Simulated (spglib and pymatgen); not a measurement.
## TcPt$_{3}$: one structure

A powder of TcPt3 is tetragonal.

Simulated powder pattern, Cu Kα, λ = 1.54184 Å (kinematic, ideal powder, no thermal factors, no anomalous dispersion; the 18 strongest lines at most, above 1 %, up to 2θ = 90°):

```
2θ (°)  I/Imax (%)
------  ----------
22.40          2.0
25.57          5.9
32.66          1.6
39.97          100
41.31          1.8
45.73           17
46.86           32
54.14          1.7
64.22          1.1
67.55           22
68.43           10
80.64           14
82.30           26
86.24           12
```

Task: What lattice and cell parameters give these lines?

Result: Centring I, a = b = 3.8776 Å, c = 7.9366 Å, α = β = γ = 90.00°. Lines: 22.40° (002), 25.57° (101), 32.66° (110), 39.97° (112), 41.31° (103), 45.73° (004), 46.86° (200), 54.14° (211), 64.22° (213), 67.55° (204), 68.43° (220), 80.64° (116), 82.30° (312), 86.24° (224). The structure behind the pattern has space group I4/mmm (No. 139); the lines alone need not fix it.

Structure: Materials Project mp-972326, relaxed with DFT. By spglib and pymatgen, symprec 0.01 Å.
